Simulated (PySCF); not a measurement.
Level of theory: ωB97X-D3(BJ)/def2-TZVP // PBE0-D3(BJ)/def2-SVP run with PySCF 2.14.0. Isolated molecules, 0 K electronic values unless said otherwise. One relaxed conformer stands for a flexible species; it need not be the lowest. Excitations are Tamm–Dancoff values on a coarser integration grid. The basis has no diffuse functions, so Rydberg states are missing or too high.

Reference species (SMILES): `C[O][Ge]([Br])([Br])[O]C` (C–O–Ge–Br torsion -179°, Br–Ge–O–C torsion 63°) (neutral, multiplicity 1).

The HOMO–LUMO gap comes out as 11.58 eV. The S1 oscillator strength is 0.012, the HOMO comes out as -10.96 eV and the S1 excitation (TDA) is 6.24 eV.

Changed species: `C[O][Ge]([Br])([Br])[Br]` (C–O–Ge–Br torsion 60°) (1 of 4 Br replaced by OCH3; the reference has 2 of 4 Br replaced by OCH3).

Q: What does the change do to the HOMO–LUMO gap, S1 oscillator strength, HOMO and S1 excitation (TDA)?

A: the HOMO–LUMO gap falls by 0.73 eV, to 10.85 eV; the S1 oscillator strength falls by 0.012, to 0.000; the HOMO drops by 0.09 eV, to -11.05 eV; the S1 excitation (TDA) falls by 0.54 eV, to 5.70 eV.
